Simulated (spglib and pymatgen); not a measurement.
Space group I4/mmm (No. 139); a = b = 3.940 Å, c = 9.478 Å, α = β = γ = 90.00°

```json
[
 {"atom": "Dy", "site": "2a", "symmetry": "4/mmm", "x": "0.0000", "y": "0.0000", "z": "0.0000"},
 {"atom": "Si", "site": "4e", "symmetry": "4mm", "x": "0.0000", "y": "0.0000", "z": "0.3725"},
 {"atom": "Ni", "site": "4d", "symmetry": "-4m2", "x": "0.0000", "y": "0.5000", "z": "0.2500"}
]
```

The cell is strained by -3 % along [110]; perpendicular directions and fractional coordinates are kept.

Task: Which space group has the crystal after this change?

Result: Orthorhombic, point group mmm (order 8, from 16), Pearson symbol oF20. (No energy is implied.) Sites in one of the equivalent settings:

Space group Fmmm (No. 69); a = 5.4048 Å, b = 5.5719 Å, c = 9.4782 Å, α = β = γ = 90.00°

```json
[
 {"atom": "Dy", "site": "4a", "symmetry": "mmm", "x": "0.0000", "y": "0.0000", "z": "0.0000"},
 {"atom": "Si", "site": "8i", "symmetry": "mm2", "x": "0.0000", "y": "0.0000", "z": "0.3725"},
 {"atom": "Ni", "site": "8f", "symmetry": "222", "x": "0.2500", "y": "0.2500", "z": "0.2500"}
]
```

Coordinates from mp-4692 of the Materials Project (computed, not measured). By spglib and pymatgen, symprec 0.01 Å.
